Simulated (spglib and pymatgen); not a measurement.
**Yb(AlGa)2: a form to analyse**

```
CELL_PARAMETERS angstrom
     -2.12753     2.12753     5.46415
      2.12753    -2.12753     5.46415
      2.12753     2.12753    -5.46415
ATOMIC_POSITIONS crystal
  Yb 0.00000 0.00000 0.00000
  Al 0.75000 0.25000 0.50000
  Al 0.25000 0.75000 0.50000
  Ga 0.61267 0.61267 0.00000
  Ga 0.38733 0.38733 0.00000
```

Problem. Give the reciprocal lattice vectors (with 2π) and the volume of the Brillouin zone.

Solution. rows in 1/Å:
```
0.0000  1.4766  0.5749
1.4766  0.0000  0.5749
1.4766  1.4766  0.0000
```

Zone volume 2.507 Å⁻³.

Problem. Reduce the Γ-centred 14×14×14 Monkhorst–Pack mesh by symmetry and time reversal: how many points are left?

Solution. 244 of 2744.

Problem. Which high-symmetry points and path would a band plot use?

Solution. Several could match; the one computed here: the path of Hinuma et al. (seekpath, lattice type tI2): Γ–X, X–P, P–N, N–Γ, Γ–M, M–S, S_0–Γ, X–R, G–M.

```
point       k1      k2       k3
-----  -------  ------  -------
Γ       0.0000  0.0000   0.0000
X       0.0000  0.0000   0.5000
P       0.2500  0.2500   0.2500
N       0.0000  0.5000   0.0000
M       0.5000  0.5000  -0.5000
S       0.2879  0.7121  -0.2879
S_0    -0.2879  0.2879   0.2879
R      -0.0758  0.0758   0.5000
G       0.5000  0.5000  -0.0758
```

Coordinates from mp-573498 of the Materials Project (computed, not measured). (spglib and pymatgen; tolerance 0.01 Å.)
